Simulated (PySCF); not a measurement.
Gas-phase reaction: Si(OH)4 → H2SiO + 3 O + H2

Energies from PySCF, thermal terms from the rigid-rotor harmonic-oscillator model, ideal gas at 1 bar. † marks an energy on the PBE0/def2-TZVP geometry and frequencies; other levels use their own. MP2 freezes the core. 6-31G* has spherical d functions here. Open shells (unrestricted): O (multiplicity 3); the rest are closed-shell singlets. Spin-orbit splitting is ignored; it lowers the true energy and changes the entropy of O. B3LYP is the form with VWN-RPA correlation. H2SiO: computed as isolated molecules; such fragments, hydroxides, amides, oligomers or adducts are transient or little studied in the gas. MP2 isn't extrapolated to the basis-set limit.

| level | ΔH°(298 K), kJ |
|---|---|
| B3LYP/6-31G* | 1812 |
| HF/def2-TZVP† | 1343 |
| MP2/def2-SVP† | ___ |
| MP2/def2-TZVPP† | 2032 |
| PBE/def2-SVP | ___ |
| PBE0/def2-TZVP | ___ |
| LDA/def2-TZVP† | 2352 |

Complete the blanks.


- MP2/def2-SVP†, ΔH°(298 K), kJ: 1881
- PBE/def2-SVP, ΔH°(298 K), kJ: 1972
- PBE0/def2-TZVP, ΔH°(298 K), kJ: 1939
